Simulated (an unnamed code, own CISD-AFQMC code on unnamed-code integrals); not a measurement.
H4Si2, SMILES `[SiH][SiH3]` (charge 0, multiplicity 1).

Cartesian coordinates (Å):
SMILES: [SiH][SiH3]
```xyz
6

Si     1.6720    -0.5845     0.6635
Si    -0.5808     0.0131     0.1027
H      2.1302     0.1374    -0.5983
H     -0.7069     1.4855    -0.0749
H     -0.9211    -0.6371    -1.1943
H     -1.5933    -0.4143     1.1013
```
Charge 0, spin multiplicity 1.

Frozen-core correlation energies in cc-pVTZ at a geometry from B3LYP-D3(BJ)/def2-TZVP, on an HF energy of -580.14170 Ha (<S^2> = 0.00, restricted and unstable towards unrestricted orbitals). Wave-function levels are from the unnamed code, the walk from an own CISD-AFQMC code on the unnamed code integrals (time step 0.005/Ha, trial state from CCSD amplitudes, largest double 0.09).

```tsv
level	correlation energy (mHa)
MP2	-231.7
CCSD	-278.8
CCSD(T)	-288.5
```

Problem. What correlation energy does phaseless AFQMC give, and where does it lie among these levels?

Solution. -289.8 ± 0.3 mHa (one standard error). AFQMC minus each level: MP2 -58.1 mHa, CCSD -11.0 mHa, CCSD(T) -1.3 mHa.
